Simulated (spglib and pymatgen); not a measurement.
# DyCd: one structure

Space group Pm-3m (No. 221); a = 3.723 Å, b = 3.723 Å, c = 3.723 Å, α = 90.00°, β = 90.00°, γ = 90.00°

```csv
atom,site,symmetry,x,y,z
Dy,1b,m-3m,0.5000,0.5000,0.5000
Cd,1a,m-3m,0.0000,0.0000,0.0000
```

Question: List the strongest reflections for Cu Kα radiation (λ = 1.54184 Å).

Answer: Simulated powder pattern, Cu Kα, λ = 1.54184 Å (kinematic, ideal powder, no thermal factors, no anomalous dispersion; the 30 strongest lines at most, above 1 %, up to 2θ = 90°):

```json
[
 {"2θ (°)": "23.90", "d (Å)": "3.723", "I/Imax (%)": "3.2", "hkl": "(100)"},
 {"2θ (°)": "34.06", "d (Å)": "2.633", "I/Imax (%)": "100", "hkl": "(110)"},
 {"2θ (°)": "42.04", "d (Å)": "2.149", "I/Imax (%)": "1.2", "hkl": "(111)"},
 {"2θ (°)": "48.93", "d (Å)": "1.861", "I/Imax (%)": "18", "hkl": "(200)"},
 {"2θ (°)": "55.17", "d (Å)": "1.665", "I/Imax (%)": "1.7", "hkl": "(210)"},
 {"2θ (°)": "60.96", "d (Å)": "1.520", "I/Imax (%)": "36", "hkl": "(211)"},
 {"2θ (°)": "71.70", "d (Å)": "1.316", "I/Imax (%)": "11", "hkl": "(220)"},
 {"2θ (°)": "81.81", "d (Å)": "1.177", "I/Imax (%)": "16", "hkl": "(310)"}
]
```

The structure is the DFT-relaxed one (GGA, GGA+U or r2SCAN) of Materials Project entry mp-770. (spglib and pymatgen; tolerance 0.01 Å.)
